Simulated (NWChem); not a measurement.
```
           SMILES    formula       geometry optimised at
-  --------------  ---------  --------------------------
A    [F][Be][SeH]     BeHSeF  B3LYP/6-31G* (spherical d)
B   CO[SiH](Cl)Cl  CH4Cl2OSi  B3LYP/6-31G* (spherical d)
C  CN[SiH2][SiH3]    CH9NSi2         PBE-D3(BJ)/def2-SVP
D    COc1ccc[se]1    C5H6OSe               PBE0/def2-SVP
```

Task: Rank by dipole moment, lowest first, as NWChem gives it at MN15/6-31G*. Flexible species stand in one conformer each, which need not be the lowest.

Result: A (0.70 D), C (1.56 D), D (1.83 D), B (2.85 D)
